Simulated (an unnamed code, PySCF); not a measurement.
CH6AsBO, SMILES COB[AsH2]. Atoms are numbered in the order given.

```xyz
10

B      0.3911     0.4665    -0.6040
As    -0.2100    -0.0483     1.2838
H     -1.6180    -0.4862     0.8902
H     -0.6286     1.3701     1.6633
H      1.1301     1.4152    -0.7704
O      0.0479    -0.3193    -1.6342
C      0.4932    -0.1137    -2.9649
H      1.0420    -1.0067    -3.3021
H     -0.3817     0.0260    -3.6186
H      1.1501     0.7687    -3.0388
```
Charge 0, spin multiplicity 1.

Geometry optimised at B3LYP-D3(BJ)/def2-SVP. This is a generated structure with no PubChem entry under its InChIKey; it may be hypothetical. The values are those of a single conformer.

Two levels are set side by side: PBE-D3(BJ)/def2-SVP (unnamed code) and B3LYP-D3(BJ)/def2-SVP (unnamed code). Each level has its own optimised geometry; the coordinates shown are those of the second. Frequencies come from the Hessian of PySCF at each geometry. Differences are taken from unrounded values.

| quantity | B3LYP-D3(BJ) |
|---|---|
| mean bond length (Å) | 1.375 |
| bond B1–As2 (Å) | 2.047 |
| bond B1–O6 (Å) | 1.340 |
| bond O6–C7 (Å) | 1.418 |
| bond B1–H5 (Å) | 1.214 |
| bond As2–H3 (Å) | 1.526 |
| bond As2–H4 (Å) | 1.527 |
| bond C7–H8 (Å) | 1.101 |
| bond C7–H9 (Å) | 1.101 |
| bond C7–H10 (Å) | 1.103 |
| highest harmonic wavenumber (cm⁻¹) | 3122 |
| mean harmonic wavenumber (cm⁻¹) | 1297 |
| zero-point energy (kcal/mol) | 44.51 |

**Question.** What does PBE-D3(BJ) give, and how far is it from B3LYP-D3(BJ)? (An estimate is asked for; the answer gives what the named calculation found.)

**Answer.** 
| quantity | PBE-D3(BJ) | PBE-D3(BJ) minus B3LYP-D3(BJ) |
|---|---|---|
| mean bond length (Å) | 1.383 | 0.008 |
| bond B1–As2 (Å) | 2.046 | -0.001 |
| bond B1–O6 (Å) | 1.350 | 0.010 |
| bond O6–C7 (Å) | 1.423 | 0.005 |
| bond B1–H5 (Å) | 1.225 | 0.011 |
| bond As2–H3 (Å) | 1.536 | 0.010 |
| bond As2–H4 (Å) | 1.536 | 0.009 |
| bond C7–H8 (Å) | 1.109 | 0.008 |
| bond C7–H9 (Å) | 1.109 | 0.008 |
| bond C7–H10 (Å) | 1.111 | 0.008 |
| highest harmonic wavenumber (cm⁻¹) | 3061 | -62 |
| mean harmonic wavenumber (cm⁻¹) | 1262 | -35 |
| zero-point energy (kcal/mol) | 43.29 | -1.22 |

GGA bonds tend to be longer and softer than those of functionals with exact exchange. Differences between two approximate levels are no errors against the true value.
